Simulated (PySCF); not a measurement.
Gas-phase reaction: 3 BH2Cl ⇌ BCl + 2 Cl + 2 BH3

Energies from PySCF, thermal terms from the rigid-rotor harmonic-oscillator model, ideal gas at 1 bar. † marks an energy on the PBE0/def2-TZVP geometry and frequencies; other levels use their own. MP2 and CCSD(T) freeze the core. 6-31G* has spherical d functions here. Open shells (unrestricted): Cl (multiplicity 2); the rest are closed-shell singlets. Spin-orbit splitting is ignored; it lowers the true energy and changes the entropy of Cl. BH2Cl: computed as isolated molecules; such fragments, hydroxides, amides, oligomers or adducts are transient or little studied in the gas. MP2 isn't extrapolated to the basis-set limit. CCSD(T) isn't extrapolated to the basis-set limit.

```
level              ΔH°(298 K), kJ
-----------------  --------------
BLYP/def2-TZVP†               ___
CCSD(T)/def2-SVP†             829
HF/6-31G*                     693
M06-2X/def2-TZVP†             884
MP2/def2-TZVPP†               ___
PBE/def2-TZVP†                ___
r2SCAN/def2-TZVP†             904
```

**Question.** Complete the blanks.

**Answer.** 
- BLYP/def2-TZVP†, ΔH°(298 K), kJ: 842
- MP2/def2-TZVPP†, ΔH°(298 K), kJ: 900
- PBE/def2-TZVP†, ΔH°(298 K), kJ: 909
